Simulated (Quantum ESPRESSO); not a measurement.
Field gradients of Cs2ScTlCl6 from PBE PAW (JTH datasets; density from pw.x of a modified build of Quantum ESPRESSO, gradients reconstructed from it by a script), 25 Ha, k-mesh 4×4×4 through Γ:

```
Cs2ScTlCl6
1.0
    0.00000     5.60290     5.60290
    5.60290     0.00000     5.60290
    5.60290     5.60290     0.00000
Cs Sc Tl Cl
2 1 1 6
Direct
  0.75000   0.75000   0.75000
  0.25000   0.25000   0.25000
  0.00000   0.00000   0.00000
  0.50000   0.50000   0.50000
  0.77638   0.22362   0.22362
  0.22362   0.77638   0.77638
  0.22362   0.77638   0.22362
  0.77638   0.22362   0.77638
  0.22362   0.22362   0.77638
  0.77638   0.77638   0.22362
```
The geometry is a computed Materials Project entry, not a measured one. It is Cs2ScTlCl6 in Fm-3m; whether this form has been observed was not checked. Stability against distortions was not tested. The run has no spin polarisation.

Vzz is the sum of three terms, each taken along its main axis: the smooth valence density, the ions (nucleus and frozen core) with the augmentation charges of all other spheres, and the all-electron minus smooth density in the atom's own sphere. The split hangs on the datasets.  Cores are frozen. Against all-electron runs on small test molecules, this scheme's |Vzz| missed by −3 to −9 % on Cl.

| site | smooth valence density | ions and other spheres | own sphere | Vzz (a.u.) |
|---|---|---|---|---|
| Cl (atoms 5, 6, 7, 8, 9, 10) | -0.143 | 0.187 | ? | ? |

Question: Complete the blanks.

Answer: 
- Cl (atoms 5, 6, 7, 8, 9, 10), own sphere: 0.602
- Cl (atoms 5, 6, 7, 8, 9, 10), Vzz (a.u.): 0.645
